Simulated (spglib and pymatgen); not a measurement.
Simulated powder pattern, Cu Kα, λ = 1.54184 Å (kinematic, ideal powder, no thermal factors, no anomalous dispersion; the 14 strongest lines at most, above 1 %, up to 2θ = 90°):

| 2θ (°) | I/Imax (%) |
|---|---|
| 19.75 | 9.1 |
| 31.90 | 30 |
| 32.49 | 100 |
| 35.56 | 48 |
| 36.42 | 19 |
| 39.83 | 16 |
| 40.12 | 9.4 |
| 44.38 | 9.4 |
| 51.90 | 33 |
| 56.90 | 19 |
| 59.24 | 19 |
| 61.93 | 11 |
| 65.68 | 11 |
| 67.02 | 11 |

Q: Which structure gives this pattern?
(A) In2Si2O7, C2/m (No. 12), a = 6.6538 Å, b = 8.6400 Å, c = 4.7174 Å, α = γ = 90.00°, β = 102.83°
(B) Cr2SiO4, Fddd, origin choice 1 (No. 70), a = 5.6545 Å, b = 9.8672 Å, c = 11.2222 Å, α = β = γ = 90.00°
(C) HfSiO4, I4₁/amd, origin choice 1 (No. 141), a = b = 6.5534 Å, c = 5.9645 Å, α = β = γ = 90.00°
(D) Si2N2O, Cmc2₁ (No. 36), a = 8.8897 Å, b = 5.5041 Å, c = 4.8586 Å, α = β = γ = 90.00°

A: B, Cr2SiO4, Fddd, origin choice 1 (No. 70), a = 5.6545 Å, b = 9.8672 Å, c = 11.2222 Å, α = β = γ = 90.00°

Other candidates: In2Si2O7, DFT-relaxed, Materials Project mp-2874; Si2N2O, DFT-relaxed, Materials Project mp-4497; HfSiO4, DFT-relaxed, Materials Project mp-4609.

Coordinates from mp-18800 of the Materials Project (computed, not measured). Worked out with spglib and pymatgen to 0.01 Å.
